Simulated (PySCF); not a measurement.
Gas-phase reaction: SiHI3 + 3 SiHCl → 3 HI + 3 SiCl + SiH

Method: PySCF energies plus ideal-gas RRHO corrections (1 bar). † marks an energy on the PBE0/def2-TZVP geometry and frequencies. MP2 freezes the core. Open shells (unrestricted): SiCl (multiplicity 2, electronic degeneracy 4), SiH (multiplicity 2, electronic degeneracy 4); the rest are closed-shell singlets. Spin-orbit splitting is ignored; it lowers the true energy and changes the entropy of SiCl, SiH. I: scalar-relativistic def2 core potential, no spin-orbit coupling. SiHCl: computed as isolated molecules; such fragments, hydroxides, amides, oligomers or adducts are transient or little studied in the gas. MP2 isn't extrapolated to the basis-set limit; its ΔH°(298 K) is 758.9 kJ in def2-SVP and 835.6 kJ in def2-TZVPP. The harmonic model lacks anharmonicity and excited electronic states, which grow with temperature; levels with a mode under 35 cm⁻¹ are left out. Soft modes under 120 cm⁻¹ make the harmonic entropy rough for SiHI3.

```tsv
level	ΔE electronic, kJ	ΔH°(298 K), kJ	ΔS°(298 K), J/K	ΔG°(1400 K), kJ
BLYP/def2-TZVP†	722	706	403	147
HF/def2-TZVP†	620	604	403	45
M06-2X/def2-TZVP†	836	821	403	261
MP2/def2-SVP†	775	759	403	200
LDA/def2-TZVP†	901	885	403	326
```
ΔH° is lowest at HF/def2-TZVP† and highest at LDA/def2-TZVP†. No reference value is set beside these.
